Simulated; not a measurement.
A user runs the unnamed code on a (001) slab of Si (cut from a parent of space group no. 227; 4 atoms in the cell) and asks whether the run is sound. The aim is a self-consistent single point with DFT, PBEsol, plane waves, PAW files made with PBE.

Cell that was meant: a = 3.8527 Å, b = 5.4486 Å, c = 20.0828 Å, α = 90.00°, β = 90.00°, γ = 135.00°.

Part of the input:

Input for the unnamed code:
```yaml
    - { symbol: Si, position_ang: [0.000000, 0.000000, 9.360894] }
    - { symbol: Si, position_ang: [0.000000, 1.926370, 10.721906] }
    - { symbol: Si, position_ang: [-1.926370, 1.926370, 12.082797] }
basis:
  ecutwfc: 105.0
kpoints:
  mp_grid: { grid: [12, 12, 1] }
hamiltonian:
```

Output (repeated stretches shortened):

```
   [... lines left out ...]
k-points: 49 of 144
PAW frozen core: Si, regenerated for the run's functional, and the local potential with it
Initial density: superposition of atomic densities (neutral atoms: chi_scale 0, normalization atom)
Initial wavefunctions: pseudopotential atomic-orbital guess
Eigensolver: davidson
Functional: x = pbesol(κ = 0.804, μ = 0.12345679012345678), c = pbesol(β = 0.046)
SCF iter   1: F=—  HF=-2481.480819 eV  |F-HF|=—  |Δ(HF+E_count)|=         —  Δρ=2.06e-2  dr2=2.04e0  ethr=3.10e-3  ⟨swp⟩=7.4  Hψ=4556  notcnv=0
all-band conjugate gradients solve this SCF's bands
preconditioner: auto → LDOS
SCF iter   2: F=—  HF=-2480.984480 eV  |F-HF|=—  |Δ(HF+E_count)|=   4.96e-1  S|Δr|=    0.00e0  Δρ=2.67e-3  dr2=1.82e-2  ethr=3.10e-3  ⟨swp⟩=3.0  Hψ=1616  notcnv=0
   [... lines left out ...]
SCF iter   6: F=—  HF=-2481.001082 eV  |F-HF|=—  |Δ(HF+E_count)|=   3.98e-3  S|Δr|=    0.00e0  Δρ=2.35e-5  dr2=2.41e-6  ethr=1.43e-7  ⟨swp⟩=2.1  Hψ=977  notcnv=0
SCF iter   7: F=—  HF=-2481.001085 eV  |F-HF|=—  |Δ(HF+E_count)|=   2.43e-6  S|Δr|=    0.00e0  Δρ=7.55e-6  dr2=1.70e-7  ethr=1.51e-8  ⟨swp⟩=2.7  Hψ=991  notcnv=0
SCF iter   8: F=-2481.001085 eV  HF=-2481.001085 eV  |F-HF|=2.87e-8  |Δ(HF+E_count)|=   1.82e-7  S|Δr|=    0.00e0  Δρ=2.77e-6  dr2=1.89e-8  ethr=6.25e-10  ⟨swp⟩=6.0  Hψ=2929  notcnv=0
SCF 1 converged in 8 iterations: F = -2481.001085 eV  dr2 = 1.89e-8
Stability not checked (fill_not_monotonic)
Free energy (F): -2481.001085 eV
Internal energy: -2481.009415 eV  (E = F + TS)
E sigma→0 (E₀):  -2481.003862 eV
Entropy (-TS):   0.008330 eV (2.083 meV/atom)
Fermi energy:    -2.226443 eV
--- Forces (eV/Å), atoms counted from 1 ---
  atom   1  Si     0.00000000     0.00000000     0.12031416
  atom   2  Si     0.00000000     0.00000000    -0.40795906
  atom   3  Si     0.00000000     0.00000000     0.40795906
  atom   4  Si     0.00000000     0.00000000    -0.12031416
--- Stress (GPa, compression-positive) ---
       -0.833880       0.000000       0.000000
        0.000000      -1.276881       0.000000
        0.000000       0.000000       0.047374
  P = ⅓ Tr σ = -0.6878 GPa (-6.878 kbar)
  The stress holds the Pulay correction. Without it, at fixed plane waves, as pw.x and ABINIT print it: P = -0.9279 GPa
```

Task: Is this run sound? If not, what is wrong?

Result: The run is not sound. The fault is a basis or grid far too coarse for these potentials. The error of an incomplete plane-wave basis or grid does not cancel at such settings. To fix it, restore the cutoff that the potentials need and check convergence. The run converged in 8 iterations without an error; against the sound input the free energy rises by 262 meV/atom and the largest force goes from 0.377 to 0.408 eV/Å.

The sound input it was made from differs as follows (other fixes are possible):
```diff
-basis:
-  ecutwfc: 105.0
```

With that input, the run converged in 8 iterations: free energy E − TS (on the zero of these files) -2482.0494 eV; Fermi level (on the code's own zero) -2.27 eV; pressure averaged over the cell with its vacuum -1.01 GPa; largest force (vector length) 0.377 eV/Å (DFT, PBEsol, plane waves, PAW files made with PBE).

On the sound input: the starting cell comes from a database of computed structures (which also holds hypothetical and non-ambient phases and stackings), without a prior relaxation at this level. The slab is cut from that crystal, and its faces are unrelaxed. Its lattice was rescaled in the plane by a random factor within 2.5 % of one. Spin polarisation is off, though cut faces can carry moments; the slab shows no gap.
